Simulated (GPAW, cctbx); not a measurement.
# Zr4CN3: what bonding does to one electron reflection, worked out

Zr4CN3, Pm-3m (no. 221), a = 4.6129 Å, b = 4.6129 Å, c = 4.6129 Å, α = 90.00°, β = 90.00°, γ = 90.00°.

```
atom  mult.    x    y    z
 Zr1      3  1/2    0    0
 Zr2      1  1/2  1/2  1/2
  N1      3    0  1/2  1/2
  C1      1    0    0    0
```

The cell is our own: ordered rocksalt alloy in the eight-atom cube, 1 of 4 N sites given to C.

A DFT run (GPAW, PBE, 600 eV, 7×7×7 k-points, Fermi–Dirac width 0.1 eV) gives the static X-ray structure factor of 111 as 108.285 e for the conventional cell; superposed free atoms give 109.720 e. **Problem.** Find the Fourier component V of the crystal potential and the two-beam extinction distance at 200 kV in both cases.

**1. Geometry**

The cell volume is Ω = 98.16 Å³ and d(111) = 2.6633 Å, so g = 1/d = 0.3755 Å⁻¹.

**2. The nuclei**

Electrons feel nuclei as well as electrons, so the nuclear charges are summed with the same phases.

Phase sums Σ exp(2πi h·x), turned so that the total is real and positive: Zr +4.000, N -3.000, C -1.000. Then F_Z = 40 × (+4.000) + 7 × (-3.000) + 6 × (-1.000) = 133.00 e. The electron term has the same sign for this reflection.

**3. Mott–Bethe**

Poisson's equation, term by term, gives V = (e/4πε₀)(F_Z − F)/(πΩg²), with e/4πε₀ = 14.3996 V Å.

The prefactor is 14.3996 × 2.6633²/(π × 98.16) = 0.33122 V per electron. Free atoms: (133.00 − 109.720) × 0.33122 = 7.711 V. Crystal: (133.00 − 108.285) × 0.33122 = 8.186 V. F changes by -1.31 % and V by +6.2 %: the same 1.44 e is measured against F_Z − F = 23.3 e in place of F = 109.7 e.

**4. Extinction distance**

In the two-beam case ξ = 1/(λU) with U = 2γm₀eV/h², that is ξ = 150.41 V Å²/(γλV).

At 200 kV, λ = 0.02508 Å and γ = 1.3914. Free atoms: ξ = 559 Å. Crystal: ξ = 527 Å. The thickness fringes go as sin²(πt/ξ), so the two patterns slip by a quarter of a period when t|1/ξ₁ − 1/ξ₀| = 1/4, at t ≈ 227 nm. Thermal motion, absorption and many-beam coupling, left out here, change a real pattern.

**5. Answer**

V(111) is 8.19 V against 7.71 V, and ξ is 527 against 559 Å. Limits: static atoms, two beams.

Measured cost of the runs behind these results (Zr4CN3), on shared hosts:

| program | run | level | atoms | k-mesh | cutoff | hardware | wall time |
| --- | --- | --- | --- | --- | --- | --- | --- |
| GPAW | relaxation | PBE | 8 | 5×5×5 | 900 eV | 4 MPI ranks of AMD EPYC 7B13 (Zen 3) | 47 s |
| GPAW | SCF and density | PBE | 8 | 7×7×7 | 600 eV | 4 MPI ranks of AMD EPYC 7B13 (Zen 3) | 30 s |
| cctbx | structure factors | – | – | – | – | 1 thread of AMD EPYC 7B13 (Zen 3) | 0.72 s |

Each time is that of one step. Some steps read the files of earlier runs, which need not all be listed here.

[Outputs are excerpts: Python notices, other lines and further rows are left out; steps that failed or that the build refused (PBEsol, TPSS) are not shown.]

[Logs are printed without paths, hosts, clocks, repeated set-up lines and the standing remarks that a program may print on its own settings, such as how far it seeks lower states.]
